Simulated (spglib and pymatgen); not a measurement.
## LuH$_{2}$ClO$_{2}$ in P2₁/m

Space group P2₁/m (No. 11); a = 6.091 Å, b = 3.452 Å, c = 6.531 Å, α = 90.00°, β = 104.42°, γ = 90.00°

```csv
atom,site,symmetry,x,y,z
Lu,2e,m,0.2778,0.7500,0.1027
H,2e,m,0.1255,0.2500,0.7640
H,2e,m,0.6270,0.2500,0.3061
Cl,2e,m,0.2249,0.2500,0.4200
O,2e,m,0.1057,0.2500,0.9069
O,2e,m,0.5420,0.2500,0.1590
```

Q: Generate every atomic position in the conventional cell.

A: 12 atoms, in fractional coordinates:

```json
[
 {"atom": "Lu", "x": "0.2778", "y": "0.7500", "z": "0.1027"},
 {"atom": "Lu", "x": "0.7222", "y": "0.2500", "z": "0.8973"},
 {"atom": "H", "x": "0.1255", "y": "0.2500", "z": "0.7640"},
 {"atom": "H", "x": "0.8745", "y": "0.7500", "z": "0.2360"},
 {"atom": "H", "x": "0.3730", "y": "0.7500", "z": "0.6939"},
 {"atom": "H", "x": "0.6270", "y": "0.2500", "z": "0.3061"},
 {"atom": "Cl", "x": "0.2249", "y": "0.2500", "z": "0.4200"},
 {"atom": "Cl", "x": "0.7751", "y": "0.7500", "z": "0.5800"},
 {"atom": "O", "x": "0.1057", "y": "0.2500", "z": "0.9069"},
 {"atom": "O", "x": "0.8943", "y": "0.7500", "z": "0.0931"},
 {"atom": "O", "x": "0.4580", "y": "0.7500", "z": "0.8410"},
 {"atom": "O", "x": "0.5420", "y": "0.2500", "z": "0.1590"}
]
```

The structure is the DFT-relaxed one (GGA, GGA+U or r2SCAN) of Materials Project entry mp-1095529. By spglib and pymatgen, symprec 0.01 Å.
